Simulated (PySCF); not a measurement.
PySCF job for B(All)(Cl)(H) (C₃H₆BCl), SMILES C=CCBCl, TDDFT-LC-ωPBE/def2-SVPD. The structure is a stationary point at ωB97X-D3(BJ)/def2-SVP. Other conformers were not sampled.

```python
import numpy as np
from pyscf import gto, scf, dft, tdscf

mol = gto.M(
    atom='''
    B    -0.42426248    0.42575392    0.68240875
    C     0.27301082   -0.82927510    0.05315455
    C    -0.62715135   -1.64031634   -0.84040398
    C    -0.40099807   -1.88893773   -2.13158056
    H     0.55233868   -1.43633487    0.94195497
    H     1.21925576   -0.56632188   -0.44561180
    H    -1.54493322   -2.02716435   -0.37797491
    H     0.49857306   -1.51888927   -2.63674515
    H    -1.10607434   -2.47247527   -2.73117013
    Cl    0.50771186    1.85847436    1.08175812
    H    -1.59811746    0.44952693    0.96059521
    ''',
    basis='def2-SVPD',
    charge=0,
    spin=0,
    max_memory=1600,
    verbose=4,
)
mf = dft.RKS(mol, xc='lc_wpbe').density_fit(auxbasis='def2-universal-jkfit')
mf.grids.level = 3
mf.conv_tol = 1e-9
mf.max_cycle = 100
mf.kernel()
mf.grids = dft.Grids(mol).set(level=1).build(with_non0tab=True)  # coarser grid for the response kernel
td = tdscf.TDDFT(mf)
td.singlet = True
td.nstates = 10
td.conv_tol = 1e-4
td.positive_eig_threshold = 1e-6
td.kernel(x0=td.get_init_guess(mf, 15))
td.analyze()
tt = tdscf.TDA(mf)
tt.singlet = False
tt.nstates = 4
tt.conv_tol = 1e-4
tt.positive_eig_threshold = 1e-6
tt.kernel(x0=tt.get_init_guess(mf, 9))
tt.analyze(verbose=3)
```

It prints:

```
PySCF version 2.14.0

[INPUT] verbose = 4
[INPUT] num. atoms = 11
[INPUT] num. electrons = 46
[INPUT] charge = 0
[INPUT] spin (= nelec alpha-beta = 2S) = 0
[INPUT] symmetry False subgroup None
[INPUT] Mole.unit = angstrom
[INPUT] Symbol           X                Y                Z      unit          X                Y                Z       unit  Magmom
[INPUT]  1 B     -0.424262480000   0.425753920000   0.682408750000 AA   -0.801739892129   0.804558305260   1.289565642507 Bohr   0.0
[INPUT]  2 C      0.273010820000  -0.829275100000   0.053154550000 AA    0.515915678843  -1.567102820921   0.100447541774 Bohr   0.0
[INPUT]  3 C     -0.627151350000  -1.640316340000  -0.840403980000 AA   -1.185144290151  -3.099748640249  -1.588133356194 Bohr   0.0
[INPUT]  4 C     -0.400998070000  -1.888937730000  -2.131580560000 AA   -0.757776528779  -3.569574976058  -4.028103470847 Bohr   0.0
[INPUT]  5 H      0.552338680000  -1.436334870000   0.941954970000 AA    1.043768833204  -2.714279527463   1.780036914973 Bohr   0.0
[INPUT]  6 H      1.219255760000  -0.566321880000  -0.445611800000 AA    2.304059462198  -1.070193251549  -0.842084259874 Bohr   0.0
[INPUT]  7 H     -1.544933220000  -2.027164350000  -0.377974910000 AA   -2.919500666542  -3.830785430982  -0.714269061857 Bohr   0.0
[INPUT]  8 H      0.498573060000  -1.518889270000  -2.636745150000 AA    0.942166536486  -2.870284733841  -4.982726193775 Bohr   0.0
[INPUT]  9 H     -1.106074340000  -2.472475270000  -2.731170130000 AA   -2.090177576009  -4.672301110060  -5.161163545293 Bohr   0.0
[INPUT] 10 Cl     0.507711860000   1.858474360000   1.081758120000 AA    0.959436365594   3.512007549926   2.044226579824 Bohr   0.0
[INPUT] 11 H     -1.598117460000   0.449526930000   0.960595210000 AA   -3.020004314286   0.849482783317   1.815261863469 Bohr   0.0

nuclear repulsion = 177.98370210749
number of shells = 67
number of NR pGTOs = 225
number of NR cGTOs = 155
basis = def2-SVPD
ecp = {}


******** <class 'pyscf.df.df_jk.DFRKS'> ********
method = DFRKS
initial guess = minao
damping factor = 0
level_shift factor = 0
DIIS = <class 'pyscf.scf.diis.CDIIS'>
diis_start_cycle = 1
diis_space = 8
diis_damp = 0
SCF conv_tol = 1e-09
SCF conv_tol_grad = None
SCF max_cycles = 100
direct_scf = False
XC library pyscf.dft.libxc version 7.1.2
    S. Lehtola, C. Steigemann, M. J. T. Oliveira, and M. A. L. Marques,  SoftwareX 7, 1–5 (2018)
XC functionals = lc_wpbe
    O. A. Vydrov and G. E. Scuseria,  J. Chem. Phys. 125, 234109 (2006)
radial grids:
    Treutler-Ahlrichs [JCP 102, 346 (1995); DOI:10.1063/1.469408] (M4) radial grids

becke partition: Becke, JCP 88, 2547 (1988); DOI:10.1063/1.454033
pruning grids: <function nwchem_prune>
grids dens level: 3
symmetrized grids: False
atomic radii adjust function: <function treutler_atomic_radii_adjust>
small_rho_cutoff = 0
Set gradient conv threshold to 3.16228e-05
Initial guess from minao.
tot grids = 134128
Create RSH-DF object <pyscf.df.df.DF object> for omega=0.4
******** <class 'pyscf.df.df.DF'> ********
auxbasis = auxmol.basis = def2-universal-jkfit
init E= -603.017413785014
  HOMO = -0.290221345274032  LUMO = -0.0377493401770113  gap/eV = 6.87011
cycle= 1 E= -602.489327088628  delta_E= 0.528  |g|= 0.313  |ddm|= 4.31
  HOMO = -0.369416430578103  LUMO = 0.000299325264891959  gap/eV = 10.06048
cycle= 2 E= -602.516129315159  delta_E= -0.0268  |g|= 0.193  |ddm|= 0.873
  HOMO = -0.375483174179191  LUMO = 0.0353219178058644  gap/eV = 11.17858
cycle= 3 E= -602.526108473118  delta_E= -0.00998  |g|= 0.0378  |ddm|= 0.371
  HOMO = -0.374759557871956  LUMO = 0.0339630886678703  gap/eV = 11.12191
cycle= 4 E= -602.526624697969  delta_E= -0.000516  |g|= 0.0184  |ddm|= 0.108
  HOMO = -0.373914522630799  LUMO = 0.0342980698863395  gap/eV = 11.10803
cycle= 5 E= -602.526715460898  delta_E= -9.08e-05  |g|= 0.00339  |ddm|= 0.0302
  HOMO = -0.374081944647342  LUMO = 0.0343364950202925  gap/eV = 11.11363
cycle= 6 E= -602.526720921741  delta_E= -5.46e-06  |g|= 0.000887  |ddm|= 0.0108
  HOMO = -0.374140735233227  LUMO = 0.034279371276082  gap/eV = 11.11368
cycle= 7 E= -602.526721267375  delta_E= -3.46e-07  |g|= 0.000298  |ddm|= 0.00298
  HOMO = -0.374125737368121  LUMO = 0.0343192755449726  gap/eV = 11.11435
cycle= 8 E= -602.526721308869  delta_E= -4.15e-08  |g|= 7.74e-05  |ddm|= 0.001
  HOMO = -0.374126108501943  LUMO = 0.0343259940459766  gap/eV = 11.11455
cycle= 9 E= -602.526721312058  delta_E= -3.19e-09  |g|= 1.72e-05  |ddm|= 0.00028
  HOMO = -0.374127101036145  LUMO = 0.0343243719326991  gap/eV = 11.11453
cycle= 10 E= -602.526721312266  delta_E= -2.08e-10  |g|= 5.19e-06  |ddm|= 7.62e-05
  HOMO = -0.374126353676388  LUMO = 0.0343254073988062  gap/eV = 11.11454
Extra cycle  E= -602.526721312283  delta_E= -1.71e-11  |g|= 2.57e-06  |ddm|= 1.86e-05
converged SCF energy = -602.526721312283
tot grids = 41872
Overwritten attributes  positive_eig_threshold  of <class 'pyscf.tdscf.rks.TDDFT'>


******** <class 'pyscf.tdscf.rks.TDDFT'> for <class 'pyscf.df.df_jk.DFRKS'> ********
nstates = 10 singlet
deg_eia_thresh = 1.000e-03
wfnsym = None
conv_tol = 0.0001
eigh lindep = 1e-12
eigh level_shift = 0
eigh max_cycle = 100


Excitation energies (eV)
[5.47563778 6.69907747 7.49340544 7.67911316 7.85307051 7.86539671
 8.35017818 8.43192647 8.54667692 8.59875118]

** Singlet excitation energies and oscillator strengths **
Excited State   1:      5.47564 eV    226.43 nm  f=0.0004
      22 -> 24       -0.47719
      23 -> 24       -0.49597
Excited State   2:      6.69908 eV    185.08 nm  f=0.0100
      18 -> 24        0.11752
      22 -> 24        0.48495
      23 -> 24       -0.46301
Excited State   3:      7.49341 eV    165.46 nm  f=0.4979
      20 -> 24       -0.10167
      23 -> 26       -0.65912
      23 -> 28        0.12189
      23 -> 29       -0.11607
Excited State   4:      7.67911 eV    161.46 nm  f=0.0075
      18 -> 24        0.33271
      19 -> 24       -0.28771
      20 -> 24        0.36855
      21 -> 24       -0.35846
      22 -> 24       -0.11379
Excited State   5:      7.85307 eV    157.88 nm  f=0.1144
      18 -> 24        0.11526
      20 -> 24       -0.52545
      21 -> 24       -0.40215
      23 -> 26        0.10143
Excited State   6:      7.86540 eV    157.63 nm  f=0.0250
      23 -> 25       -0.47497
      23 -> 28       -0.41442
      23 -> 30        0.13036
      23 -> 31       -0.10034
Excited State   7:      8.35018 eV    148.48 nm  f=0.0007
      18 -> 26        0.14340
      19 -> 24       -0.20468
      19 -> 26       -0.11506
      20 -> 26       -0.19257
      21 -> 24        0.11323
      21 -> 26        0.51138
      21 -> 29        0.10883
      22 -> 26        0.15015
      23 -> 27        0.10600
Excited State   8:      8.43193 eV    147.04 nm  f=0.0059
      17 -> 24        0.22608
      18 -> 24        0.27632
      19 -> 24        0.45792
      21 -> 26        0.13134
      23 -> 24        0.14116
      23 -> 27        0.17743
      23 -> 31       -0.11141
Excited State   9:      8.54668 eV    145.07 nm  f=0.0035
      18 -> 24       -0.11505
      19 -> 24       -0.12539
      21 -> 26       -0.15564
      23 -> 27        0.52397
      23 -> 30        0.12407
      23 -> 31       -0.26615
      23 -> 33       -0.13755
Excited State  10:      8.59875 eV    144.19 nm  f=0.0440
      22 -> 25       -0.39686
      23 -> 25       -0.33379
      23 -> 28        0.33643
      23 -> 29        0.11077
      23 -> 30       -0.18930

** Transition electric dipole moments (AU) **
state          X           Y           Z        Dip. S.      Osc.
  1        -0.0076     -0.0473     -0.0283      0.0031      0.0004
  2         0.0030     -0.0536     -0.2413      0.0611      0.0100
  3        -0.0345     -0.6692     -1.5043      2.7121      0.4979
  4        -0.0174      0.1664     -0.1096      0.0400      0.0075
  5        -0.3442     -0.6829     -0.0976      0.5944      0.1144
  6         0.1503     -0.3273      0.0164      0.1300      0.0250
  7        -0.0112      0.0451     -0.0376      0.0036      0.0007
  8         0.1233      0.0783     -0.0853      0.0286      0.0059
  9         0.0893      0.0211     -0.0915      0.0168      0.0035
 10        -0.2925      0.3453     -0.0640      0.2089      0.0440

** Transition velocity dipole moments (imaginary part, AU) **
state          X           Y           Z        Dip. S.      Osc.
  1        -0.0016     -0.0098     -0.0058      0.0001      0.0004
  2         0.0017     -0.0138     -0.0593      0.0037      0.0100
  3        -0.0093     -0.1842     -0.4105      0.2025      0.4903
  4        -0.0048      0.0471     -0.0295      0.0031      0.0073
  5        -0.0998     -0.1973     -0.0287      0.0497      0.1148
  6         0.0523     -0.1059      0.0117      0.0141      0.0325
  7        -0.0047      0.0149     -0.0115      0.0004      0.0008
  8         0.0388      0.0227     -0.0250      0.0027      0.0057
  9         0.0248      0.0095     -0.0283      0.0015      0.0032
 10        -0.0959      0.1196     -0.0185      0.0238      0.0503

** Transition magnetic dipole moments (imaginary part, AU) **
state          X           Y           Z
  1        -0.5262     -0.8316     -0.2916
  2         0.0451      0.7649      0.0709
  3        -1.2937      0.6265     -0.2125
  4        -0.3776      0.7258      0.6277
  5        -0.3424      0.2420     -0.1424
  6         0.8561      0.2676     -0.7714
  7         0.2886     -0.1427     -1.2628
  8        -1.2074     -0.2337      0.0037
  9         0.1799     -0.0883      0.3389
 10        -0.4317      0.2117     -0.3766
Overwritten attributes  positive_eig_threshold  of <class 'pyscf.tdscf.rks.TDA'>


******** <class 'pyscf.tdscf.rks.TDA'> for <class 'pyscf.df.df_jk.DFRKS'> ********
nstates = 4 triplet
deg_eia_thresh = 1.000e-03
wfnsym = None
conv_tol = 0.0001
eigh lindep = 1e-12
eigh level_shift = 0
eigh max_cycle = 100


Excitation energies (eV)
[4.18395099 5.01588858 6.26985343 6.65124797]

** Triplet excitation energies and oscillator strengths **
Excited State   1:      4.18395 eV    296.33 nm  f=0.0000
Excited State   2:      5.01589 eV    247.18 nm  f=0.0000
Excited State   3:      6.26985 eV    197.75 nm  f=0.0000
Excited State   4:      6.65125 eV    186.41 nm  f=0.0000
```

Self-consistency was reached.

Cost: very roughly 5 core-minutes.
